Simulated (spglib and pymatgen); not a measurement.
This cell was written in a non-standard basis with a shifted origin.

```cif
data_O18Se6Sm4
_chemical_formula_sum 'O18 Se6 Sm4'
_space_group_name_H-M_alt 'P 1'
_space_group_IT_number 1
_cell_length_a 12.74194
_cell_length_b 12.62396
_cell_length_c 6.98519
_cell_angle_alpha 34.198
_cell_angle_beta 136.316
_cell_angle_gamma 134.323
loop_
_space_group_symop_operation_xyz
  'x, y, z'
loop_
_atom_site_label
_atom_site_type_symbol
_atom_site_fract_x
_atom_site_fract_y
_atom_site_fract_z
_atom_site_occupancy
O1 O 0.98819 0.94107 0.96316 1
O2 O 0.76039 0.04477 0.79006 1
O3 O 0.22059 0.03627 0.89696 1
O4 O 0.34759 0.81567 0.84416 1
O5 O 0.06219 0.59277 0.69216 1
O6 O 0.55239 0.16887 0.63656 1
O7 O 0.02389 0.04167 0.27856 1
O8 O 0.58019 0.36647 0.99406 1
O9 O 0.52929 0.06277 0.11186 1
O10 O 0.11519 0.72047 0.91036 1
O11 O 0.78339 0.58787 0.17076 1
O12 O 0.80649 0.69397 0.69546 1
O13 O 0.31189 0.71507 0.52876 1
O14 O 0.57539 0.71197 0.01726 1
O15 O 0.00349 0.35747 0.58506 1
O16 O 0.33229 0.39927 0.22226 1
O17 O 0.27359 0.16397 0.11516 1
O18 O 0.75559 0.39027 0.81326 1
Se1 Se 0.65549 0.59957 0.79936 1
Se2 Se 0.12909 0.14647 0.78556 1
Se3 Se 0.42479 0.55217 0.94086 1
Se4 Se 0.20669 0.61027 0.02176 1
Se5 Se 0.91099 0.20457 0.86646 1
Se6 Se 0.68029 0.15717 0.00796 1
Sm1 Sm 0.29639 0.06637 0.61786 1
Sm2 Sm 0.48949 0.02847 0.44666 1
Sm3 Sm 0.84629 0.72827 0.36066 1
Sm4 Sm 0.03939 0.69037 0.18946 1
```

Problem. What is the symmetry of this crystal? Give space group, standard cell and sites.

Solution. Triclinic, point group -1, Pearson symbol aP28; the primitive cell holds 28 atoms. Sites, in one of the equivalent choices of origin:

Space group P-1 (No. 2); a = 6.9852 Å, b = 7.8923 Å, c = 9.0785 Å, α = 70.53°, β = 75.79°, γ = 64.03°

```json
[
 {"atom": "Sm", "site": "2i", "symmetry": "1", "x": "0.6285", "y": "0.3499", "z": "0.3216"},
 {"atom": "Sm", "site": "2i", "symmetry": "1", "x": "0.2263", "y": "0.3120", "z": "0.1285"},
 {"atom": "Se", "site": "2i", "symmetry": "1", "x": "0.4541", "y": "0.1738", "z": "0.7431"},
 {"atom": "Se", "site": "2i", "symmetry": "1", "x": "0.1888", "y": "0.7681", "z": "0.0388"},
 {"atom": "Se", "site": "2i", "symmetry": "1", "x": "0.1293", "y": "0.2212", "z": "0.5124"},
 {"atom": "O", "site": "2i", "symmetry": "1", "x": "0.3249", "y": "0.9791", "z": "0.1644"},
 {"atom": "O", "site": "2i", "symmetry": "1", "x": "0.3611", "y": "0.2095", "z": "0.3845"},
 {"atom": "O", "site": "2i", "symmetry": "1", "x": "0.6086", "y": "0.2144", "z": "0.1057"},
 {"atom": "O", "site": "2i", "symmetry": "1", "x": "0.6822", "y": "0.6633", "z": "0.1440"},
 {"atom": "O", "site": "2i", "symmetry": "1", "x": "0.9015", "y": "0.3421", "z": "0.0527"},
 {"atom": "O", "site": "2i", "symmetry": "1", "x": "0.5397", "y": "0.3336", "z": "0.5925"},
 {"atom": "O", "site": "2i", "symmetry": "1", "x": "0.3019", "y": "0.5627", "z": "0.1797"},
 {"atom": "O", "site": "2i", "symmetry": "1", "x": "0.8338", "y": "0.0119", "z": "0.4123"},
 {"atom": "O", "site": "2i", "symmetry": "1", "x": "0.0312", "y": "0.6844", "z": "0.6386"}
]
```

The structure is the DFT-relaxed one (GGA, GGA+U or r2SCAN) of Materials Project entry mp-559755. Worked out with spglib and pymatgen to 0.01 Å.
